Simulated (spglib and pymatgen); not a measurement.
The cell below is in an arbitrary setting: basis, origin, orientation and order of atoms are not standard.

```cif
data_Al4Mn2O8
_chemical_formula_sum 'Al4 Mn2 O8'
_space_group_name_H-M_alt 'P 1'
_space_group_IT_number 1
_cell_length_a 10.02655
_cell_length_b 10.02655
_cell_length_c 5.78883
_cell_angle_alpha 54.736
_cell_angle_beta 30.000
_cell_angle_gamma 33.557
loop_
_space_group_symop_operation_xyz
  'x, y, z'
loop_
_atom_site_label
_atom_site_type_symbol
_atom_site_fract_x
_atom_site_fract_y
_atom_site_fract_z
_atom_site_occupancy
Al1 Al 0.50042 0.92791 0.12320 1
Al2 Al 0.50042 0.42791 0.12320 1
Al3 Al 0.00042 0.92791 0.12320 1
Al4 Al 0.00042 0.92791 0.62320 1
Mn1 Mn 0.00042 0.55291 0.24820 1
Mn2 Mn 0.00042 0.30291 0.99820 1
O1 O 0.00042 0.16153 0.42234 1
O2 O 0.00042 0.16153 0.85682 1
O3 O 0.00042 0.69429 0.38958 1
O4 O 0.43490 0.72705 0.42234 1
O5 O 0.56594 0.12877 0.82406 1
O6 O 0.00042 0.69429 0.82406 1
O7 O 0.43490 0.69429 0.95510 1
O8 O 0.56594 0.16153 0.29130 1
```

Q: What is the symmetry of this crystal? Give space group, standard cell and sites.

A: Cubic, point group m-3m, Pearson symbol cF56, spinel structure; the primitive cell holds 14 atoms. Sites, in one of the equivalent choices of origin:

Space group Fd-3m, origin choice 1 (No. 227); a = 8.1867 Å, b = 8.1867 Å, c = 8.1867 Å, α = 90.00°, β = 90.00°, γ = 90.00°

```json
[
 {"atom": "Mn", "site": "8b", "symmetry": "-43m", "x": "0.5000", "y": "0.5000", "z": "0.5000"},
 {"atom": "Al", "site": "16c", "symmetry": ".-3m", "x": "0.1250", "y": "0.1250", "z": "0.1250"},
 {"atom": "O", "site": "32e", "symmetry": ".3m", "x": "0.3586", "y": "0.3586", "z": "0.3586"}
]
```

The structure is the DFT-relaxed one (GGA, GGA+U or r2SCAN) of Materials Project entry mp-755882. Worked out with spglib and pymatgen to 0.01 Å.
